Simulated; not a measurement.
Consider the energy of the reaction as written. Reaction: cell B + CH4 (gas) → cell A + 1/2 H2 (gas). A negative value means that the right-hand side lies lower.

Cell A: a slab of composition C2H6N16Ta16 built on TaN (rock salt, Fm-3m) (100), with 30 atoms on that crystal's sites, 40 atoms, square cell of 6.25 Å (39.0 Å²), symmetry P1 within 0.02 Å, 10.1 Å thick under 14 Å of vacuum, in-plane vectors held at the crystal's; planes from bottom to top: Ta4N4 × 3 | Ta4N2 | N2 | C2H2 | H4; foreign atoms: two times CH3 bound through C to 1 N at 1.47 Å; partly filled levels (a metallic host or states in the gap) with PBE; spin state with PBE: run without spin, k-point mesh 4×4×1.
```yaml
crystal:
  lattice:
    - [6.24556, 0.00000, 0.00000]
    - [0.00000, 6.24556, 0.00000]
    - [0.00000, 0.00000, 24.45066]
  atoms:
    - { symbol: Ta, position: [0.99594, 0.06751, 0.32145] }
    - { symbol: N, position: [0.24937, 0.31301, 0.30674] }
    - { symbol: N, position: [0.01225, 0.05116, 0.40770] }
    - { symbol: Ta, position: [0.23209, 0.33188, 0.40324] }
    - { symbol: Ta, position: [0.99895, 0.05549, 0.50187] }
    - { symbol: N, position: [0.25262, 0.30060, 0.49307] }
    - { symbol: N, position: [0.00309, 0.89857, 0.63921] }
    - { symbol: Ta, position: [0.26759, 0.32406, 0.58136] }
    - { symbol: Ta, position: [0.99978, 0.56209, 0.32155] }
    - { symbol: N, position: [0.24608, 0.81622, 0.30610] }
    - { symbol: N, position: [0.97932, 0.58627, 0.40617] }
    - { symbol: Ta, position: [0.26005, 0.80337, 0.40252] }
    - { symbol: Ta, position: [0.00879, 0.55465, 0.49740] }
    - { symbol: N, position: [0.25459, 0.81227, 0.49309] }
    - { symbol: N, position: [0.00153, 0.52170, 0.58816] }
    - { symbol: Ta, position: [0.23475, 0.82470, 0.58150] }
    - { symbol: Ta, position: [0.49978, 0.06209, 0.32155] }
    - { symbol: N, position: [0.74608, 0.31622, 0.30610] }
    - { symbol: N, position: [0.47932, 0.08627, 0.40617] }
    - { symbol: Ta, position: [0.76005, 0.30337, 0.40252] }
    - { symbol: Ta, position: [0.50879, 0.05465, 0.49740] }
    - { symbol: N, position: [0.75459, 0.31227, 0.49309] }
    - { symbol: N, position: [0.50153, 0.02170, 0.58816] }
    - { symbol: Ta, position: [0.73475, 0.32470, 0.58150] }
    - { symbol: Ta, position: [0.49594, 0.56751, 0.32145] }
    - { symbol: N, position: [0.74937, 0.81301, 0.30674] }
    - { symbol: N, position: [0.51225, 0.55116, 0.40770] }
    - { symbol: Ta, position: [0.73209, 0.83188, 0.40324] }
    - { symbol: Ta, position: [0.49895, 0.55549, 0.50187] }
    - { symbol: N, position: [0.75262, 0.80060, 0.49307] }
    - { symbol: N, position: [0.50309, 0.39857, 0.63921] }
    - { symbol: Ta, position: [0.76759, 0.82406, 0.58136] }
    - { symbol: C, position: [0.00133, 0.81186, 0.69494] }
    - { symbol: H, position: [0.14889, 0.85323, 0.71739] }
    - { symbol: H, position: [0.86600, 0.87640, 0.71883] }
    - { symbol: H, position: [0.98700, 0.63496, 0.69589] }
    - { symbol: C, position: [0.50133, 0.31186, 0.69494] }
    - { symbol: H, position: [0.64889, 0.35323, 0.71739] }
    - { symbol: H, position: [0.36600, 0.37640, 0.71883] }
    - { symbol: H, position: [0.48700, 0.13496, 0.69589] }
```

Cell B: a slab of TaN (rock salt, Fm-3m) cut along (100), 36 atoms, square cell of 6.25 Å (39.0 Å²), symmetry P1 within 0.02 Å, 9.6 Å thick under 15 Å of vacuum, in-plane vectors held at the crystal's; planes from bottom to top: Ta4N4 × 3 | Ta4N3 | N | CH3, its two faces unlike (dipole correction applied); N missing from the crystal's sites; added, foreign or displaced atoms, above the top plane: CH3N bound through N to 4 Ta at 2.30–2.32 Å; partly filled levels (a metallic host or states in the gap) with PBE; spin state with PBE: no moments, k-point mesh 4×4×1.
```yaml
crystal:
  lattice:
    - [6.24556, 0.00000, 0.00000]
    - [0.00000, 6.24556, 0.00000]
    - [0.00000, 0.00000, 24.45066]
  atoms:
    - { symbol: Ta, position: [0.99631, 0.99997, 0.32849] }
    - { symbol: N, position: [0.24967, 0.24719, 0.31558] }
    - { symbol: N, position: [0.02780, 0.99998, 0.41193] }
    - { symbol: Ta, position: [0.25132, 0.27511, 0.41057] }
    - { symbol: Ta, position: [0.98176, 0.99995, 0.50102] }
    - { symbol: N, position: [0.25184, 0.23312, 0.50194] }
    - { symbol: N, position: [0.00139, 0.00001, 0.58708] }
    - { symbol: Ta, position: [0.26612, 0.26463, 0.58819] }
    - { symbol: Ta, position: [0.99936, 0.49999, 0.32856] }
    - { symbol: N, position: [0.24967, 0.75277, 0.31557] }
    - { symbol: N, position: [0.97365, 0.49998, 0.41390] }
    - { symbol: Ta, position: [0.25133, 0.72486, 0.41057] }
    - { symbol: Ta, position: [0.01523, 0.49999, 0.50615] }
    - { symbol: N, position: [0.25187, 0.76686, 0.50192] }
    - { symbol: N, position: [0.00137, 0.49996, 0.60191] }
    - { symbol: Ta, position: [0.26598, 0.73530, 0.58817] }
    - { symbol: Ta, position: [0.50690, 0.99996, 0.32875] }
    - { symbol: N, position: [0.75016, 0.25230, 0.31431] }
    - { symbol: N, position: [0.47458, 0.99999, 0.41445] }
    - { symbol: Ta, position: [0.74946, 0.22766, 0.41016] }
    - { symbol: Ta, position: [0.51550, 0.99996, 0.50601] }
    - { symbol: N, position: [0.75441, 0.26618, 0.50123] }
    - { symbol: N, position: [0.49709, 0.99994, 0.60155] }
    - { symbol: Ta, position: [0.73616, 0.26535, 0.58804] }
    - { symbol: Ta, position: [0.49458, 0.49998, 0.32833] }
    - { symbol: N, position: [0.75016, 0.74765, 0.31429] }
    - { symbol: N, position: [0.52765, 0.49997, 0.41319] }
    - { symbol: Ta, position: [0.74944, 0.77229, 0.41015] }
    - { symbol: Ta, position: [0.49308, 0.50000, 0.50460] }
    - { symbol: N, position: [0.75438, 0.73375, 0.50121] }
    - { symbol: N, position: [0.49861, 0.50023, 0.62994] }
    - { symbol: Ta, position: [0.73625, 0.73466, 0.58803] }
    - { symbol: C, position: [0.49509, 0.50010, 0.69126] }
    - { symbol: H, position: [0.56925, 0.64613, 0.70817] }
    - { symbol: H, position: [0.32983, 0.49234, 0.70722] }
    - { symbol: H, position: [0.58274, 0.36188, 0.70822] }
```

Reference: an isolated H2 molecule (singlet) in a box of 11 × 11 × 13 Å.

Reference: an isolated CH4 molecule (singlet) in a box of 12 × 12 × 13 Å.

Plane-wave PAW calculations with the program, its PAW set soft_1, cutoff 420 eV, 500 eV for r2SCAN. The structures are at rest with PBE, within the held lattices; other levels are single points on them. Neutral cells; Fermi-Dirac smearing of at most 0.05 eV in the solids, energies taken to zero width. The lattices are those relaxed with PBE or held as stated, so at other levels the solids can be strained, which adds to the spread. Larger cells are relaxed from a start prepared with the learned potential CHGNet, on a coarser mesh till forces fall under 0.03 eV/Å, which some starts already meet. A dispersion term (D3(BJ), or D4 for r2SCAN) was computed beside these levels and is taken off wherever the name lacks it. Space groups of crystals are read within 0.01 Å. Nuclei at rest; no vibrational terms. Cells are local rest points, mostly with their start's symmetry. Spin-orbit coupling is left out. Values are for these cell sizes.

Problem. What value does r2SCAN give?

Solution. 1.72 eV, for cell B + CH4 (gas) → cell A + 1/2 H2 (gas).

Problem. How does the value move with the functional?

Solution. 
```
Method  value (eV)  less r2SCAN
------  ----------  -----------
PBE           1.79         0.07
```

The levels shown span 0.07 eV, from r2SCAN (1.72) to PBE (1.79).
